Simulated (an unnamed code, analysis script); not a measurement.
**Free-standing square Ir monolayer, spacing 3.288 Å: anisotropy, cost against accuracy**

Which way do the moments of a free-standing square Ir monolayer, spacing 3.288 Å point, and how firm is the answer?

Method: LDA, PAW set soft_1 (files made for PBE), in the unnamed code.

## 1. The structure

The cell holds 1 atom: 1 Ir. Cell: a = 3.288 Å, b = 3.288 Å, c = 14.000 Å, α = 90.0°, β = 90.0°, γ = 90.0°. An idealised lattice of chosen spacing, in vacuum. Vacuum lies along c.

Structure file:

```cif
data_structure
_symmetry_space_group_name_H-M 'P 1'
_symmetry_Int_Tables_number 1
_cell_length_a 3.2880
_cell_length_b 3.2880
_cell_length_c 14.0000
_cell_angle_alpha 90.000
_cell_angle_beta 90.000
_cell_angle_gamma 90.000
_cell_volume 151.35
loop_
_atom_site_label
_atom_site_type_symbol
_atom_site_fract_x
_atom_site_fract_y
_atom_site_fract_z
_atom_site_occupancy
Ir1 Ir 0.00000 0.00000 0.50000 1
```

## 2. Two spin channels first

First a free collinear run, to see which state the typed moments lead to.

input.yaml

```yaml
crystal:
  lattice:
    - [3.288, 0.0, 0.0]
    - [0.0, 3.288, 0.0]
    - [0.0, 0.0, 14.0]
  atoms:
    - { symbol: Ir, position: [0.0, 0.0, 0.5], spin: 1.0 }
magnetization:
  spin_polarized: true
kpoints:
  mp_grid: { grid: [8, 8, 1] }
hamiltonian:
  xc: lda
  pseudopotentials: { kind: paw, paw: { folder: soft_1 }, xc_functional: pbe }
scf:
  occupations: { method: fermi_dirac, width: 0.1 }
  max_iter: 120
  convergence: { dr2_threshold: 1.0e-08 }
  lower_state_search: "off"
output:
  write_density: true
  write_potential: true
  elf: true
  volumetric_format: npy
```

Run with:

```
> dft run input.yaml --threads 4 --pin off --max-ram 8192MiB --backend cpu --events-out ev --progress --plain --runs-dir out
```

Numbers of over 12 decimals in the logs are rounded to 6 here.

Log:

```text
Engine: dft, aarch64-unknown-linux-gnu
Pseudopotentials: kind: paw
Pseudopotential: Ir, paw, valence charge 17, recommended cutoff 420 eV (normal), soft_1/Ir.paw
Functional definition: SPW92
  exchange = slater_x
  correlation = pw_c
Crystal: 1 atoms, lattice volume = 151.353 Å³
Basis set: ecut = 420 eV, 2991 PW (Γ)
Bands: 13, of which v1, the nominal top of the filled ones, is band 9 counted from 1 (8 counted from 0)
Symmetry: 16 space group operations
Space group: P4/mmm (ITA 123), of the structure as read, at distance tolerance 5.3e-5 Å
Magnetic group: BNS 123.339 (UNI 999), of the structure as read, at distance tolerance 5.3e-5 Å
k-points: 15 of 64
Non-local potential: Ir, projectors of the file, l = 0: 3, l = 1: 2, l = 2: 2, l = 3: 1
PAW form: soft (Blöchl's): semilocal exchange-correlation on the pseudo side does not see the compensation charge
PAW frozen core: Ir, regenerated for the run's functional, and the local potential with it (the file was generated under x = pbe(κ = 0.804, μ = 0.219515), c = pbe(β = 0.066725))
PAW one-centre angular grid: Ir, 590 points (default); XC on 64 Gauss nodes
Initial density: superposition of atomic densities (neutral atoms: chi_scale 0, normalization atom)
Starting moments: Σ|m| = 1 μB on 1 of 1 site
Initial wavefunctions: pseudopotential atomic-orbital guess
Functional: x = slater, c = lda
iter 1 solved again at ethr=2.19e-3 eV; its pass at ethr=3.10e-3 eV (dr2=3.72e-1 eV) is discarded
SCF iter   1: F=—  HF=-11658.262385 eV  |F-HF|=—  |Δ(HF+E_count)|=         —  Δρ=1.33e-2 (↑1.33e-2 ↓8.72e-3)  dr2=3.67e-1  dr2_m=9.56e-2  M=1.331 μB ∫|m|=1.332 μB  β_m=1.00  ethr=2.19e-3  ⟨swp⟩=1.0  Hψ=2717  notcnv=0
preconditioner: auto → LDOS  [metal: Δε(μ)=0.022 eV  Ē_g=5.655 eV  σ=0.100 eV  W_gap=0.06  n_scr=8 (ndim 8)  ℏωp=9.1 eV  f_vac=0.691  D(μ)=5.10/eV (n_scr^D=38)]
spin=Collinear: LDOS preconditioning applied to the charge; magnetization (m = ρ↑ − ρ↓) channel mixes plain (no charge-response kernel on spin).
SCF iter   2: F=—  HF=-11658.296414 eV  |F-HF|=—  |Δ(HF+E_count)|=   3.40e-2  Δρ=9.43e-3 (↑9.43e-3 ↓4.32e-3)  dr2=1.88e-1  dr2_m=4.29e-2  M=1.667 μB ∫|m|=1.670 μB  β_m=1.00  ethr=2.16e-3  ⟨swp⟩=1.9  Hψ=447  notcnv=0
SCF iter   3: F=—  HF=-11658.283834 eV  |F-HF|=—  |Δ(HF+E_count)|=   1.26e-2  Δρ=3.52e-3 (↑3.52e-3 ↓2.25e-3)  dr2=2.43e-2  dr2_m=9.33e-3  M=1.840 μB ∫|m|=1.842 μB  β_m=1.00  ethr=1.11e-3  ⟨swp⟩=2.7  Hψ=673  notcnv=0
SCF iter   4: F=—  HF=-11658.287429 eV  |F-HF|=—  |Δ(HF+E_count)|=   3.60e-3  Δρ=1.72e-3 (↑1.72e-3 ↓1.61e-3)  dr2=9.11e-3  dr2_m=2.59e-3  M=1.925 μB ∫|m|=1.927 μB  β_m=1.00  ethr=1.43e-4  ⟨swp⟩=1.2  Hψ=470  notcnv=0
SCF iter   5: F=—  HF=-11658.290055 eV  |F-HF|=—  |Δ(HF+E_count)|=   2.63e-3  Δρ=1.33e-3 (↑5.80e-4 ↓1.33e-3)  dr2=1.37e-3  dr2_m=7.32e-4  M=1.945 μB ∫|m|=1.947 μB  β_m=1.00  ethr=5.36e-5  ⟨swp⟩=2.3  Hψ=622  notcnv=0
SCF iter   6: F=—  HF=-11658.292278 eV  |F-HF|=—  |Δ(HF+E_count)|=   2.22e-3  Δρ=8.41e-4 (↑5.08e-4 ↓8.41e-4)  dr2=8.15e-4  dr2_m=1.85e-4  M=1.963 μB ∫|m|=1.966 μB  β_m=0.30  ethr=8.04e-6  ⟨swp⟩=2.1  Hψ=517  notcnv=0
Mixer restart at iter 6: flushing history
spin-set hold released at iteration 6 (site moments contracting): the magnetisation degrees of freedom join the quasi-Newton model from the next iteration; the mixer history was flushed
SCF iter   7: F=—  HF=-11658.293439 eV  |F-HF|=—  |Δ(HF+E_count)|=   1.16e-3  Δρ=5.24e-4 (↑4.66e-4 ↓5.24e-4)  dr2=1.99e-4  dr2_m=1.85e-4  M=1.972 μB ∫|m|=1.975 μB  β_m=0.60  ethr=4.79e-6  ⟨swp⟩=1.0  Hψ=414  notcnv=0
SCF iter   8: F=—  HF=-11658.294780 eV  |F-HF|=—  |Δ(HF+E_count)|=   1.34e-3  Δρ=3.29e-4 (↑1.31e-4 ↓3.29e-4)  dr2=8.37e-5  dr2_m=5.54e-5  M=1.983 μB ∫|m|=1.986 μB  β_m=0.62  ethr=1.17e-6  ⟨swp⟩=2.3  Hψ=591  notcnv=0
SCF iter   9: F=—  HF=-11658.294823 eV  |F-HF|=—  |Δ(HF+E_count)|=   4.30e-5  Δρ=1.12e-4 (↑9.78e-5 ↓1.12e-4)  dr2=5.80e-6  dr2_m=1.33e-5  M=1.990 μB ∫|m|=1.993 μB  β_m=0.81  ethr=4.93e-7  ⟨swp⟩=1.5  Hψ=467  notcnv=0
SCF iter  10: F=—  HF=-11658.294833 eV  |F-HF|=—  |Δ(HF+E_count)|=   9.69e-6  Δρ=3.42e-5 (↑9.08e-6 ↓3.42e-5)  dr2=1.60e-6  dr2_m=4.52e-7  M=1.991 μB ∫|m|=1.994 μB  β_m=0.85  ethr=3.41e-8  ⟨swp⟩=2.3  Hψ=584  notcnv=0
SCF iter  11: F=—  HF=-11658.294833 eV  |F-HF|=—  |Δ(HF+E_count)|=   2.58e-8  Δρ=1.35e-5 (↑4.01e-6 ↓1.35e-5)  dr2=2.08e-7  dr2_m=7.75e-8  M=1.992 μB ∫|m|=1.995 μB  β_m=0.91  ethr=9.43e-9  ⟨swp⟩=2.2  Hψ=574  notcnv=0
iter 12 did not close the SCF: its close was put off for the exchange–correlation potential of the local minority spin (scf_convergence_deferred on its scf_iter line)
SCF iter  12: F=-11658.294833 eV  HF=-11658.294833 eV  |F-HF|=9.02e-10  |Δ(HF+E_count)|=   5.86e-8  Δρ=1.56e-6 (↑7.95e-7 ↓1.56e-6)  dr2=9.86e-9  dr2_m=9.42e-10  M=1.992 μB ∫|m|=1.995 μB  β_m=0.96  ethr=5.88e-11  ⟨swp⟩=2.4  Hψ=1328  notcnv=0
iter 13 met the thresholds in force, and the SCF goes on: an eigenvalue changes by 2.23 meV, over its tolerance of 1.00 meV (output.eigenvalues, Limitations)
SCF iter  13: F=-11658.294833 eV  HF=-11658.294833 eV  |F-HF|=7.15e-10  |Δ(HF+E_count)|=   3.56e-9  Δρ=3.86e-7 (↑1.57e-7 ↓3.86e-7)  dr2=3.99e-10  dr2_m=5.67e-11  M=1.992 μB ∫|m|=1.995 μB  β_m=0.98  ethr=5.80e-11  ⟨swp⟩=1.4  Hψ=1206  notcnv=0
SCF iter  14: F=-11658.294833 eV  HF=-11658.294833 eV  |F-HF|=1.46e-11  |Δ(HF+E_count)|=  7.80e-10  Δρ=2.51e-7 (↑7.50e-8 ↓2.51e-7)  dr2=7.52e-11  dr2_m=1.89e-11  M=1.992 μB ∫|m|=1.995 μB  ethr=2.35e-12  ⟨swp⟩=1.0  Hψ=1023  notcnv=0
SCF 1 converged in 14 iterations: F = -11658.294833 eV  dr2 = 7.52e-11
  greatest PAW one-centre occupation: 1.000 electrons in one spin orbital (limit 2), on the Ir atom at site 0 (counted from 0), in its partial waves of l = 0
SCF converged after 14 iterations
an eigenvalue changed by more than its tolerance at an iteration that met the thresholds in force, so the SCF went on 1 time: the last check found none over its tolerance
Magnetization: 1.9919 μB (9.4959 up, 7.5041 down)
Absolute magnetization: 1.9949 μB (∫|ρ↑−ρ↓|, with the PAW one-centre terms)
Spin contamination: 0.0062 ħ² per cell (⟨S²⟩ above its minimum at these occupations)
Per-site moments (μB) at R_I (Å): [(1.861884, 1.3563)]
Free energy (F): -11658.294833 eV
Harris-Foulkes:  -11658.294833 eV  (|F-HF|=1.46e-11)
Internal energy: -11658.164600 eV  (E = F + TS)
E sigma→0 (E₀):  -11658.229717 eV
Entropy (-TS):   -0.130233 eV (-130.233 meV/atom)
Fermi energy:    -3.077935 eV
--- Per-component energies (eV) ---
  E_band       = -532.381786
  E_kinetic    = 533.896714
  E_local      = -6327.779556  (includes V_loc(G=0)·N_el)
  E_nonlocal   = 199.970927
  E_hartree    = 2798.111697
  E_xc         = -220.846719
  E_vxc        = -245.869952  (∫ρ·V_xc dr)
  E_paw        = -8995.432601  (= ΣΔE_a)
  E_vpaw       = -288.823894  (= ΣTr[D̂ρ^β])
  E_aug_tail   = 0.000345  (compensation charges beyond the density's cutoff)
  E_ewald      = 353.502909
  E_core_change = 0.411683  (= ΣΔE_core)
  E_smearing   = -0.130233  (= −TS)
  E_closure    = 0.000000  (closes the sum)
  Σ components = -11658.294833   (vs F -11658.294833, Δ=0.00e0)
--- Band table (eV; the first three rows and the last of 30) ---
  k-point 0 ↑: bands = [... 5 lower, -5.4914, -4.5222, -3.8146, -3.8146, -3.4512, -0.5675, 2.5743, 3.7596]
  k-point 1 ↑: bands = [... 5 lower, -5.3512, -4.4807, -4.0180, -3.8009, -3.5617, -0.2295, 2.7808, 3.9898]
  k-point 2 ↑: bands = [... 5 lower, -4.7389, -4.4211, -4.3747, -3.8137, -3.7677, 0.6044, 3.3773, 3.9973]
  k-point 14 ↓: bands = [... 5 lower, -3.5767, -3.5767, -2.8056, -1.8216, 1.7633, 1.9920, 1.9920, 5.8641]
```

It took 2.1 s on 4 threads of Arm Neoverse V1, shared host; peak memory 0.36 GiB; 7 s of CPU time.

In the SCF lines HF is the Harris–Foulkes energy and dr2 the Hartree energy of the density residual, in eV; the loop may stop once dr2 is under the threshold and the program's other checks hold. Hψ counts applications of the Hamiltonian.

Spin moment in the atom's sphere by atom:

```tsv
atom	spin moment in the atom's sphere (μB)
Ir1	1.86
```

The run ends ferromagnetic, with a net moment of 1.99 μB a cell. With one Ir atom carrying the moment, parallel order of its images is forced by the cell, not found.

Spin density in the ca plane at fractional y = 0.000, with atoms of Ir within 0.2 Å of it.

Ten even steps from '0' (0.00 e/Å³) to '9' (0.54 e/Å³), each cell a mean:
```
0000000000000000138889620000000000000000
0000000000000000014555310000000000000000
0000000000000000001111000000000000000000
0000000000000000000000000000000000000000
0000000000000000000000000000000000000000
0000000000000000000000000000000000000000
0000000000000000012332100000000000000000
0000000000000000026777410000000000000000
0000000000000000149999720000000000000000
```
Columns run along c (14.0 Å), rows up along a (3.3 Å). Atoms in or near the plane, at fractional coordinates: Ir at (0.50, 0.00).

Valence density in the ca plane at fractional y = 0.000, with atoms of Ir within 0.2 Å of it. It is the smooth field of the valence electrons, not physical close to the nuclei.

Ten steps, logarithmic in the rise over the least value, from '0' (0.0 e/Å³) to '9' (9.5 e/Å³), each cell a mean:
```
0000000000000000247998631000000000000000
0000000000000000135787421000000000000000
0000000000000000123444210000000000000000
0000000000000000012222110000000000000000
0000000000000000011222110000000000000000
0000000000000000012333210000000000000000
0000000000000000124665321000000000000000
0000000000000000247898631000000000000000
0000000000000000258999731000000000000000
```
Columns run along c (14.0 Å), rows up along a (3.3 Å). Atoms in or near the plane, at fractional coordinates: Ir at (0.50, 0.00).

ELF in the ca plane at fractional y = 0.000, with atoms of Ir within 0.2 Å of it. It is the smooth field of the valence electrons, not physical close to the nuclei.

Ten even steps from '0' (0.00) to '9' (0.57), each cell a mean:
```
0000000000000123569999854310000000000000
0000000000000013457998654210000000000000
0000000000000012345555543210000000000000
0000000000000001344554432100000000000000
0000000000000001234555432100000000000000
0000000000000012344555442100000000000000
0000000000000013456777543210000000000000
0000000000000123469999854210000000000000
0000000000000123579879864310000000000000
```
Columns run along c (14.0 Å), rows up along a (3.3 Å). Atoms in or near the plane, at fractional coordinates: Ir at (0.50, 0.00).

## 3. Denser mesh

Levels at the Fermi energy are partly filled, so moments and energy differences can hang on the k-mesh, and the state is solved again on a denser one.

input.yaml, the sections that differ from step 2:

```yaml
crystal:
  lattice:
    - [3.288, 0.0, 0.0]
    - [0.0, 3.288, 0.0]
    - [0.0, 0.0, 14.0]
  atoms:
    - { symbol: Ir, position: [0.0, 0.0, 0.5], spin: 1.86 }
kpoints:
  mp_grid: { grid: [16, 16, 1] }
basis:
  ecutwfc: 420.0
checkpoint:
  read: start
  write: ck
  compress: false
  write_wavefunctions: false
  write_every: 100000
# magnetization, hamiltonian, scf: as in step 2
# output: removed
```

Log:

```text
[...]
SCF converged after 7 iterations
[...]
Magnetization: 1.9938 μB (9.4969 up, 7.5031 down)
Absolute magnetization: 1.9990 μB (∫|ρ↑−ρ↓|, with the PAW one-centre terms)
[...]
Per-site moments (μB) at R_I (Å): [(1.863625, 1.3563)]
Free energy (F): -11658.299982 eV
[...]
Internal energy: -11658.167730 eV  (E = F + TS)
E sigma→0 (E₀):  -11658.233856 eV
Entropy (-TS):   -0.132252 eV (-132.252 meV/atom)
Fermi energy:    -3.086968 eV
[...]
```

It took 2.3 s on 4 threads; peak memory 0.45 GiB; 8.3 s of CPU time.

Spin moment in the atom's sphere by atom:

```tsv
atom	spin moment in the atom's sphere (μB)
Ir1	1.86
```

The run ends ferromagnetic, with a net moment of 1.99 μB a cell, against 1.99 μB on the first mesh.

The folder named start holds the saved collinear state.

## 4. Moments along the normal, mesh 11×11×1

Spin–orbit coupling ties the moments to the lattice. One self-consistent run is made for each direction, alike in all else, and the energies are subtracted.

input.yaml, the sections that differ from step 3:

```yaml
crystal:
  lattice:
    - [3.288, 0.0, 0.0]
    - [0.0, 3.288, 0.0]
    - [0.0, 0.0, 14.0]
  atoms:
    - { symbol: Ir, position: [0.0, 0.0, 0.5], spin: 1.86, spin_axis: [0.0, 0.0, 1.0] }
kpoints:
  mp_grid: { grid: [11, 11, 1] }
hamiltonian:
  xc: lda
  pseudopotentials: { kind: paw_fr, paw: { folder: soft_1 }, xc_functional: pbe }
magnetization:
  noncollinear: true
  spin_orbit: true
output:
  hubbard: { sites: [{ species: Ir, l: d }] }
  write_density: true
  write_potential: true
  elf: true
  volumetric_format: npy
# scf, basis: as in step 3
# checkpoint: removed
```

Run with:

```
> dft run input.yaml --threads 1 --pin off --max-ram 2048MiB --backend cpu --events-out ev --progress --plain --runs-dir out
```

Log:

```text
[...]
Crystal: 1 atoms, lattice volume = 151.353 Å³
Basis set: ecut = 420 eV, 2991 PW (Γ)
Bands: 26, of which v1, the nominal top of the filled ones, is band 17 counted from 1 (16 counted from 0)
Symmetry: 8 space group operations + 8 with time reversal
[...]
k-points: 21 of 121 (time reversal used)
Projection manifold: j_resolved (fully-relativistic pseudo-atomic orbitals)
[...]
Starting moments: Σ|m| = 1.86 μB on 1 of 1 site
[...]
SCF iter  21: F=-11689.150101 eV  HF=-11689.150101 eV  |F-HF|=9.09e-12  |Δ(HF+E_count)|=  1.27e-11  Δρ=2.45e-8  dr2=1.24e-13  dr2_m=2.87e-13  ethr=1.00e-12  |M|=1.48e0 ∫|m|=1.54e0 μB  |m|>n=3.2e-2 m-floor=0.0e0 τ_xc=9.2e-18  ⟨swp⟩=1.0  Hψ=1143  notcnv=0
SCF 1 converged in 21 iterations: F = -11689.150101 eV  dr2 = 1.24e-13
[...]
SCF converged after 21 iterations
Magnetization: |M| = 1.4790 μB,  M = (-0.0000, +0.0000, +1.4790) μB
Absolute magnetization: 1.5446 μB (∫|m|, with the PAW one-centre terms)
  site 0: m = (+0.0000, +0.0000, +1.3596) μB, |m| = 1.3596 μB  (R = 1.36 Å)
Free energy (F): -11689.150101 eV
[...]
Internal energy: -11689.015983 eV  (E = F + TS)
E sigma→0 (E₀):  -11689.083042 eV
Entropy (-TS):   -0.134118 eV (-134.118 meV/atom)
Fermi energy:    -2.955396 eV
[...]
--- Band table (eV; the first three rows and the last of 21) ---
  k-point 0: bands = [... 13 lower, -4.3683, -3.3915, -3.3012, -3.0248, -2.9504, -2.3792, -2.3122, -0.5909, ... 5 higher]
  k-point 1: bands = [... 13 lower, -4.3932, -3.4439, -3.3542, -3.0253, -3.0100, -2.4447, -2.3767, -0.4009, ... 5 higher]
  k-point 2: bands = [... 13 lower, -4.4659, -3.5407, -3.4874, -3.1805, -2.9999, -2.5340, -2.5333, 0.0938, ... 5 higher]
  k-point 20: bands = [... 13 lower, -3.5452, -3.4912, -2.7153, -2.5204, -1.9868, 0.1065, 0.5290, 1.5890, ... 5 higher]
--- Occupation matrices: 1 shell (Löwdin-built; ε = 2.00e-2, provisional) ---
  Ir0 d_5D: site group D4h (4/mmm)
  Ir0 d_5D spinor Tr n = 7.7094  λ = 0.394 0.441 0.484 0.804 0.820 0.826 0.981 0.983 0.987 0.991  [z2 0.82 E1/2g(1.00) | xz 0.44 E3/2g(1.00) | xy 0.61 E3/2g(1.00) | 3× x2-y2 0.48 E3/2g(0.67) | 4× z2 0.26 E1/2g(0.50)]
  Tr n, λ and their labels are of the run-group-symmetrised matrices; stabiliser: 16 of 32 elements of G0×{1,Θ} (closed), max defect 4.1e-15 at τ = 4.2e-3
```

The job ended after 41 s (1 thread; peak memory 0.55 GiB).

It ends ferromagnetic, with 1.36 μB on the largest site. The orbital moment of Ir no. 1 has a size of 0.98 μB.

Orbital moment of the d or f shell by atom:

```tsv
atom	x (μB)	y (μB)	z (μB)	size
Ir1	0.000	0.000	0.977	0.977
```

## 5. Moments in plane, along a, mesh 11×11×1

input.yaml, the sections that differ from step 4:

```yaml
crystal:
  lattice:
    - [3.288, 0.0, 0.0]
    - [0.0, 3.288, 0.0]
    - [0.0, 0.0, 14.0]
  atoms:
    - { symbol: Ir, position: [0.0, 0.0, 0.5], spin: 1.86, spin_axis: [1.0, 0.0, 0.0] }
output:
  hubbard: { sites: [{ species: Ir, l: d }] }
# kpoints, hamiltonian, scf, basis, magnetization: as in step 4
```

Log:

```text
[...]
Crystal: 1 atoms, lattice volume = 151.353 Å³
Basis set: ecut = 420 eV, 2991 PW (Γ)
Bands: 26, of which v1, the nominal top of the filled ones, is band 17 counted from 1 (16 counted from 0)
Symmetry: 4 space group operations + 4 with time reversal
[...]
k-points: 36 of 121
Projection manifold: j_resolved (fully-relativistic pseudo-atomic orbitals)
[...]
--- Occupation matrices: 1 shell (Löwdin-built; ε = 2.00e-2, provisional) ---
  Ir0 d_5D: site group D4h (4/mmm)
  Ir0 d_5D spinor Tr n = 7.7066  λ = 0.230 0.465 0.655 0.685 0.829 0.900 0.975 0.980 0.992 0.994  [z2 0.56 E1/2g(0.85) | xy 0.58 E3/2g(0.91) | xz 0.44 E3/2g(0.80) | x2-y2 0.89 E3/2g(0.96) | yz 0.41 E3/2g(0.74) | x2-y2 0.61 E3/2g(0.81) | 4× yz 0.27 E1/2g(0.59)]
[...]
[key lines of the parts left out:]
SCF converged after 24 iterations
Magnetization: |M| = 1.6453 μB,  M = (+1.6453, -0.0000, +0.0000) μB
Free energy (F): -11689.164238 eV
Fermi energy:    -2.980445 eV
```

Elapsed: 67 s, on 1 thread; peak memory 0.6 GiB.

It ends ferromagnetic, with 1.52 μB on the largest site. The orbital moment of Ir no. 1 has a size of 1.4 μB.

For the largest orbital moment of the d or f shell, step 4 gave 0.977 μB; this run, with direction in plane, along a, gives 1.41 μB (+44 %).

## 6. Moments in plane, across a, mesh 11×11×1

Changes to input.yaml since step 5:

```diff
@@ -6,3 +6,3 @@
   atoms:
-    - { symbol: Ir, position: [0.0, 0.0, 0.5], spin: 1.86, spin_axis: [1.0, 0.0, 0.0] }
+    - { symbol: Ir, position: [0.0, 0.0, 0.5], spin: 1.86, spin_axis: [0.0, 1.0, 0.0] }
 kpoints:
```

Log:

```text
[...]
Crystal: 1 atoms, lattice volume = 151.353 Å³
Basis set: ecut = 420 eV, 2991 PW (Γ)
Bands: 26, of which v1, the nominal top of the filled ones, is band 17 counted from 1 (16 counted from 0)
Symmetry: 4 space group operations + 4 with time reversal
[...]
k-points: 36 of 121
Projection manifold: j_resolved (fully-relativistic pseudo-atomic orbitals)
[...]
k-point 1: bands = [... 13 lower, -4.1757, -3.5654, -3.4243, -3.1014, -2.8987, -2.5034, -2.2703, -0.4188, ... 5 higher]
  k-point 2: bands = [... 13 lower, -4.2865, -3.5451, -3.4782, -3.1984, -3.1437, -2.4897, -2.4589, 0.0752, ... 5 higher]
  k-point 35: bands = [... 13 lower, -3.6981, -3.4324, -2.6807, -2.5889, -1.9769, 0.0682, 0.5099, 1.6585, ... 5 higher]
--- Occupation matrices: 1 shell (Löwdin-built; ε = 2.00e-2, provisional) ---
  Ir0 d_5D: site group D4h (4/mmm)
[...]
[key lines of the parts left out:]
SCF converged after 24 iterations
Magnetization: |M| = 1.6453 μB,  M = (+0.0000, +1.6453, +0.0000) μB
Free energy (F): -11689.164238 eV
Fermi energy:    -2.980445 eV
```

Wall time 68 s (1 thread); peak memory 0.6 GiB.

It ends ferromagnetic, with 1.52 μB on the largest site. The orbital moment of Ir no. 1 has a size of 1.4 μB.

Between step 4 and this run (direction in plane, across a) the value for the largest orbital moment of the d or f shell moves from 0.977 μB to 1.41 μB (+44 %).

[end of part 1 of 2]

[Logs and program files are shortened in this print: banners, set-up blocks, solver, clock and traceback lines can be left out without a mark of their own.]

[Logs are printed without paths, hosts, clocks, repeated set-up lines and the standing remarks that a program may print on its own settings, such as how far it seeks lower states.]

[Hosts, paths, dates, database ids (printed as entryN), source tags and the programs' standing remarks are cut or masked in the printed files.]
